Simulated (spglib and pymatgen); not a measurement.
A powder of CaGa$_{4}$ is tetragonal.

Simulated powder pattern, Cu Kα, λ = 1.54184 Å (kinematic, ideal powder, no thermal factors, no anomalous dispersion; the 18 strongest lines at most, above 1 %, up to 2θ = 90°):

| 2θ (°) | I/Imax (%) |
|---|---|
| 16.68 | 24 |
| 22.18 | 30 |
| 32.67 | 40 |
| 33.80 | 100 |
| 41.74 | 73 |
| 45.20 | 63 |
| 45.25 | 7.9 |
| 47.67 | 26 |
| 47.77 | 8.4 |
| 53.99 | 18 |
| 60.38 | 7.5 |
| 60.51 | 23 |
| 65.19 | 19 |
| 68.45 | 7.3 |
| 70.95 | 6.3 |
| 71.14 | 21 |
| 78.64 | 23 |
| 85.84 | 15 |

Q: Assign Miller indices and find the cell.

A: Centring I, a = b = 4.328 Å, c = 10.627 Å, α = β = γ = 90.00°. Lines: 16.68° (002), 22.18° (101), 32.67° (103), 33.80° (112), 41.74° (200), 45.20° (114), 45.25° (202), 47.67° (105), 47.77° (211), 53.99° (213), 60.38° (116), 60.51° (220), 65.19° (215), 68.45° (206), 70.95° (008), 71.14° (312), 78.64° (314), 85.84° (208). The structure behind the pattern has space group I4/mmm (No. 139); the lines alone need not fix it.

Structure: Materials Project mp-1976, relaxed with DFT. Analysis: spglib and pymatgen, 0.01 Å.
